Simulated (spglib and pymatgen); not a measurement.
```
Pt3Pb
1.0
    4.09973     0.00000     0.00000
    0.00000     4.09973     0.00000
    0.00000     0.00000     4.09973
Pt Pb
3 1
Direct
  0.50000   0.00000   0.50000
  0.00000   0.50000   0.50000
  0.50000   0.50000   0.00000
  0.00000   0.00000   0.00000
```

### Question
Give the reciprocal lattice vectors (with 2π) and the volume of the Brillouin zone.

### Answer
rows in 1/Å:
```
1.5326  0.0000  0.0000
0.0000  1.5326  0.0000
0.0000  0.0000  1.5326
```

Zone volume 3.600 Å⁻³.

### Question
How many irreducible k-points remain of a Γ-centred 8×8×8 mesh, with time reversal?

### Answer
35 of 512.

Coordinates from mp-20828 of the Materials Project (computed, not measured). Worked out with spglib and pymatgen to 0.01 Å.
